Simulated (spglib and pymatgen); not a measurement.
# Zr₃Fe₂Si₃ in Cmcm

```cif
data_Fe8Si12Zr12
_chemical_formula_sum 'Zr12 Fe8 Si12'
_space_group_name_H-M_alt 'Cmcm'
_space_group_IT_number 63
_space_group_name_Hall '-C 2c 2'
_cell_length_a 3.86212
_cell_length_b 10.09261
_cell_length_c 12.97724
_cell_angle_alpha 90.000
_cell_angle_beta 90.000
_cell_angle_gamma 90.000
loop_
_atom_site_label
_atom_site_type_symbol
_atom_site_symmetry_multiplicity
_atom_site_Wyckoff_symbol
_atom_site_fract_x
_atom_site_fract_y
_atom_site_fract_z
_atom_site_occupancy
Zr1 Zr 8 f 0.00000 0.07663 0.61373 1
Zr2 Zr 4 c 0.00000 0.63611 0.25000 1
Fe1 Fe 8 f 0.00000 0.21982 0.08079 1
Si1 Si 8 f 0.00000 0.61391 0.04135 1
Si2 Si 4 c 0.00000 0.33334 0.25000 1
```

Problem. Do the factor-group analysis of the Γ-point phonons.

Solution. Point group mmm, 16 atoms in the primitive cell, 48 modes. Γ = 8Ag + 5B1g + 3B2g + 8B3g + 3Au + 8B1u + 8B2u + 5B3u. Acoustic: B1u + B2u + B3u. IR active: 7B1u + 7B2u + 4B3u. Raman active: 8Ag + 5B1g + 3B2g + 8B3g. Silent: 3Au. (Labels as in phonopy's character tables, standard setting.)

Problem. Which tensor components does the point group allow?

Solution. 
- Point group = mmm
- Centre of inversion = yes
- Chiral (Sohncke) group = no
- Spontaneous polarisation = forbidden
- Dielectric tensor = 3 independent; non-zero ε11, ε22, ε33
- Piezoelectric tensor = all zero
- Elastic tensor = 9 independent; non-zero C11, C12, C13, C22, C23, C33, C44, C55, C66

(Cartesian frame: a along x, b in the xy plane; Voigt indices.)

The structure is the DFT-relaxed one (GGA, GGA+U or r2SCAN) of Materials Project entry mp-1105799. Analysis: spglib and pymatgen, 0.01 Å.
